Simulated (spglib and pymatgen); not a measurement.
**Cs4In2S5 structure problem**

```cif
data_Cs8In4S10
_chemical_formula_sum 'Cs8 In4 S10'
_space_group_name_H-M_alt 'P-1'
_space_group_IT_number 2
_space_group_name_Hall '-P 1'
_cell_length_a 7.90608
_cell_length_b 9.82459
_cell_length_c 11.24539
_cell_angle_alpha 72.989
_cell_angle_beta 70.012
_cell_angle_gamma 84.039
loop_
_space_group_symop_operation_xyz
  'x, y, z'
  '-x, -y, -z'
loop_
_atom_site_label
_atom_site_type_symbol
_atom_site_symmetry_multiplicity
_atom_site_Wyckoff_symbol
_atom_site_fract_x
_atom_site_fract_y
_atom_site_fract_z
_atom_site_occupancy
Cs1 Cs 2 i 0.49480 0.21170 0.08720 1
Cs2 Cs 2 i 0.54470 0.18690 0.54470 1
Cs3 Cs 2 i 0.12020 0.17920 0.90400 1
Cs4 Cs 2 i 0.23220 0.52640 0.34090 1
In1 In 2 i 0.03250 0.00630 0.34120 1
In2 In 2 i 0.88100 0.41160 0.16590 1
S1 S 2 i 0.16320 0.14770 0.44240 1
S2 S 2 i 0.82180 0.14840 0.22860 1
S3 S 2 i 0.20240 0.48810 0.04200 1
S4 S 2 i 0.27470 0.48350 0.65840 1
S5 S 2 i 0.25200 0.89580 0.18800 1
```

Task: List the strongest reflections for Cu Kα1 radiation (λ = 1.54056 Å).

Result: Simulated powder pattern, Cu Kα1, λ = 1.54056 Å (kinematic, ideal powder, no thermal factors, no anomalous dispersion; the 30 strongest lines at most, above 1 %, up to 2θ = 90°):

| 2θ (°) | d (Å) | I/Imax (%) | hkl |
|---|---|---|---|
| 22.03 | 4.031 | 55 | (122) |
| 22.04 | 4.029 | 23 | (0 -1 2) |
| 22.20 | 4.000 | 35 | (1 -1 2) |
| 22.42 | 3.963 | 92 | (1 -2 0) |
| 22.92 | 3.877 | 28 | (0 -2 1) |
| 24.06 | 3.696 | 38 | (113) |
| 24.21 | 3.673 | 45 | (-1 1 2) |
| 24.23 | 3.671 | 100 | (-1 0 2) |
| 24.53 | 3.626 | 48 | (212) |
| 24.60 | 3.615 | 94 | (202) |
| 25.81 | 3.450 | 67 | (2 -1 0) |
| 27.72 | 3.215 | 25 | (-1 2 2) |
| 27.75 | 3.212 | 28 | (1 1 -2) |
| 27.90 | 3.196 | 55 | (023) |
| 27.95 | 3.190 | 25 | (222) |
| 28.14 | 3.169 | 27 | (2 -1 2) |
| 28.39 | 3.141 | 30 | (213) |
| 28.48 | 3.132 | 62 | (030) |
| 29.12 | 3.064 | 44 | (132) |
| 29.20 | 3.055 | 54 | (0 -2 2) |
| 30.59 | 2.920 | 68 | (220) |
| 30.91 | 2.890 | 28 | (130) |
| 31.15 | 2.869 | 34 | (-1 3 1) |
| 31.81 | 2.811 | 61 | (114) |
| 33.06 | 2.707 | 27 | (2 -1 3) |
| 36.24 | 2.477 | 24 | (300) |
| 43.37 | 2.085 | 28 | (1 -2 4) |
| 44.54 | 2.033 | 24 | (1 1 -4) |
| 44.89 | 2.018 | 31 | (334) |
| 46.49 | 1.952 | 29 | (-2 3 3) |

Coordinates from mp-1190726 of the Materials Project (computed, not measured). Worked out with spglib and pymatgen to 0.01 Å.
